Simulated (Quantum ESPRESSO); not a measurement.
```xyz
10
Lattice="0.0000 4.2409 4.2409 4.2409 0.0000 4.2409 4.2409 4.2409 0.0000" Properties=species:S:1:pos:R:3 pbc="T T T"
Ba     2.1204     2.1204     2.1204
Ba     6.3613     6.3613     6.3613
Sr     4.2409     4.2409     4.2409
Se     0.0000     0.0000     0.0000
O      1.8426     4.2409     4.2409
O      6.6392     4.2409     4.2409
O      4.2409     1.8426     4.2409
O      4.2409     6.6392     4.2409
O      4.2409     4.2409     1.8426
O      4.2409     4.2409     6.6392
```
The geometry is a computed Materials Project entry, not a measured one. It is Ba2SrSeO6 in Fm-3m; whether this form has been observed was not checked. Stability against distortions was not tested. Forces on the atoms reach 0.23 eV/Å at this level.

A lattice sum over point charges, one formal value an element (Ba +2, Sr +2, Se +6, O -2), with no Sternheimer factor, costs far less than a self-consistent run. Taken along the main axis of each site's self-consistent tensor, it gives:

```json
[
 {"site": "O (atoms 5, 6, 7, 8, 9, 10)", "V along that axis, point charges (a.u.)": "0.241"}
]
```

Q: How do the values of the PAW reconstruction of the field gradient on a scalar-relativistic PBE ground state (a modified build of Quantum ESPRESSO, JTH datasets) compare?

A: 
```json
[
 {"site": "O", "Vzz, PAW (a.u.)": "1.465", "PAW over point charges": "6.1"}
]
```
  Cores are frozen. Against all-electron runs on small test molecules, this scheme's |Vzz| missed by −2 to +6 % on O.
